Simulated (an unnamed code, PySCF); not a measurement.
Pair of molecules: AsH3 (SMILES [AsH3]) (first 4 atoms) with C3H8 (SMILES CCC); geometry from B3LYP-D3(BJ)/def2-TZVP.
(charge 0, multiplicity 1):
```xyz
15

As    -0.338    -0.141    -0.373
H      0.044     0.014    -1.842
H      0.729    -1.207    -0.149
H      0.609     0.975     0.051
C      0.651    -0.833     4.665
C      0.161    -0.275     3.332
C     -0.684     0.986     3.492
H      1.253    -1.733     4.527
H      1.263    -0.100     5.196
H     -0.190    -1.091     5.314
H     -0.422    -1.039     2.809
H      1.022    -0.058     2.692
H     -1.031     1.361     2.528
H     -1.564     0.790     4.109
H     -0.112     1.782     3.975
```

Basis-set superposition error: the interaction energy with monomers in their own basis, and in the dimer's basis (counterpoise).

The values were computed with the unnamed code with Gaussian orbitals; PySCF for 6-31G* rows, M06-2X.

```csv
level,uncorrected (kcal/mol),counterpoise (kcal/mol),difference
HF/6-31G*,0.95,1.10,0.15
HF/aug-cc-pVDZ,0.77,1.09,0.32
HF/aug-cc-pVTZ,1.05,1.09,0.04
BLYP/def2-TZVPPD,1.14,1.26,0.13
revPBE/def2-TZVPPD,1.07,1.20,0.13
BHLYP/def2-TZVPPD,0.23,0.34,0.11
M06-2X/def2-TZVPPD,-1.33,-1.20,0.14
B2PLYP/def2-TZVPPD,-0.26,-0.03,0.23
SCS-MP2/aug-cc-pVTZ,-1.20,-0.76,0.44
CCSD(T)/aug-cc-pVDZ,-2.11,-0.97,1.14
```

The error is largest for CCSD(T)/aug-cc-pVDZ (1.14 kcal/mol) and smallest for HF/aug-cc-pVTZ (0.04 kcal/mol).
